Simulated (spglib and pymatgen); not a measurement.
**BaCrF6: one structure**

```cif
data_Ba3Cr3F18
_chemical_formula_sum 'Ba3 Cr3 F18'
_space_group_name_H-M_alt 'R-3m :H'
_space_group_IT_number 166
_space_group_name_Hall '-R 3 2"'
_cell_length_a 7.35873
_cell_length_b 7.35873
_cell_length_c 7.09528
_cell_angle_alpha 90.000
_cell_angle_beta 90.000
_cell_angle_gamma 120.000
loop_
_atom_site_label
_atom_site_type_symbol
_atom_site_symmetry_multiplicity
_atom_site_Wyckoff_symbol
_atom_site_fract_x
_atom_site_fract_y
_atom_site_fract_z
_atom_site_occupancy
Ba1 Ba 3 b 0.00000 0.00000 0.50000 1
Cr1 Cr 3 a 0.00000 0.00000 0.00000 1
F1 F 18 h 0.11551 0.23103 0.15360 1
```

Problem. Which lines does a powder of this crystal give with neutron radiation (λ = 1.5401 Å)?

Solution. Simulated powder pattern, neutron, λ = 1.5401 Å (kinematic, ideal powder, no thermal factors, coherent scattering alone; the 30 strongest lines at most, above 1 %, up to 2θ = 90°):

```tsv
2θ (°)	d (Å)	I/Imax (%)	hkl
18.69	4.741	12	(1 0 -1 1)
24.16	3.679	11	(1 1 -2 0)
28.77	3.100	5.1	(0 1 -1 2)
30.72	2.907	14	(0 2 -2 1)
37.91	2.371	4.3	(2 0 -2 2)
38.00	2.365	35	(0003)
39.46	2.281	76	(2 1 -3 1)
42.51	2.124	4.9	(3 0 -3 0)
45.46	1.993	100	(1 2 -3 2)
49.49	1.840	8.3	(2 2 -4 0)
53.36	1.715	9.1	(1 3 -4 1)
58.25	1.582	2.3	(3 1 -4 2)
58.32	1.580	24	(0 3 -3 3)+(3 0 -3 3)
59.39	1.555	12	(4 0 -4 1)
63.99	1.453	20	(0 4 -4 2)
65.06	1.432	6.9	(3 2 -5 1)
65.25	1.428	59	(2 1 -3 4)
67.25	1.391	6.1	(4 1 -5 0)
72.89	1.296	9.5	(2 0 -2 5)
75.73	1.254	20	(0 5 -5 1)
77.79	1.226	52	(3 3 -6 0)
78.07	1.223	19	(1 2 -3 5)
79.88	1.200	30	(5 0 -5 2)
80.86	1.187	2.0	(2 4 -6 1)
81.03	1.185	17	(4 0 -4 4)
81.26	1.183	14	(0006)
85.92	1.130	4.8	(5 1 -6 1)
86.09	1.128	2.5	(3 2 -5 4)
86.31	1.126	2.8	(1 1 -2 6)
88.20	1.107	11	(3 1 -4 5)
```

Structure: Materials Project mp-559246, relaxed with DFT. (spglib and pymatgen; tolerance 0.01 Å.)
